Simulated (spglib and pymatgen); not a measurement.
Space group P2/m (No. 10); a = 6.150 Å, b = 3.617 Å, c = 6.577 Å, α = γ = 90.00°, β = 91.68°

```csv
atom,site,symmetry,x,y,z
Zr,1f,2/m,0.0000,0.5000,0.5000
Cr,1g,2/m,0.5000,0.0000,0.5000
Ag,1d,2/m,0.5000,0.0000,0.0000
S,2m,m,0.1836,0.0000,0.7206
S,2n,m,0.3438,0.5000,0.2888
```

Q: Do the factor-group analysis of the Γ-point phonons.

A: Point group 2/m, 7 atoms in the primitive cell, 21 modes. Γ = 4Ag + 2Bg + 5Au + 10Bu. Acoustic: Au + 2Bu. IR active: 4Au + 8Bu. Raman active: 4Ag + 2Bg. Silent: none. (Labels as in phonopy's character tables, standard setting.)

Structure: Materials Project mp-1246815, relaxed with DFT. (spglib and pymatgen; tolerance 0.01 Å.)
